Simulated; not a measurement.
Dissociation curve of AsH, triplet. Each curve is given relative to its own lowest point near equilibrium.

```tsv
R / Å	A	B	C	D
1.15	91.4	92.9	93.3	94.2
1.22	53.7	55.0	55.4	56.1
1.30	25.8	26.9	27.2	27.8
1.36	12.8	13.6	13.9	14.3
1.44	3.2	3.7	3.8	4.1
1.47	1.4	1.7	1.8	2.0
1.53	0.0	0.0	0.0	0.0
1.60	1.4	1.0	0.9	0.6
1.62	2.3	1.7	1.6	1.2
1.69	6.7	5.6	5.3	4.6
1.76	12.6	10.9	10.4	9.5
1.91	29.1	24.9	23.9	22.4
2.08	50.8	42.1	40.3	38.2
2.29	68.5	61.6	58.4	55.8
2.54	78.7	—	—	71.3
2.73	82.5	—	—	78.9
3.05	85.5	—	—	85.7
3.37	86.6	—	—	88.6
3.79	87.2	—	—	89.9
4.16	87.4	—	—	90.2
4.57	87.5	—	—	90.4
5.34	87.5	—	—	90.5
6.12	87.5	—	—	90.5
```

Energies in mEh.

Problem. Match the curves with the methods SC NEVPT2 on CASSCF(6,5)/cc-pVDZ, cores with 3d frozen; CCSD on ROHF/cc-pVDZ, cores with 3d frozen; CCSDT(Q)/B on ROHF/cc-pVDZ, cores with 3d frozen; MP2 on UHF/cc-pVDZ, cores with 3d frozen.

Solution. A is UMP2; B is ROCCSD; C is ROCCSDT(Q); D is NEVPT2.

A dash means that the run gave no value there, or that the column was ended at a point which the program doubted or which failed a test of continuity chosen for this set; such a test can also cut sound points.

The T1 diagnostic of CCSD on the restricted reference of ROCCSDT(Q), ROCCSD exceeds 0.045 at 2.29 to 2.73 Å. The unrestricted determinant behind UMP2 is spin-contaminated at 2.08 to 6.12 Å (<S²> up to 3.0, against 2.00 for a pure triplet).
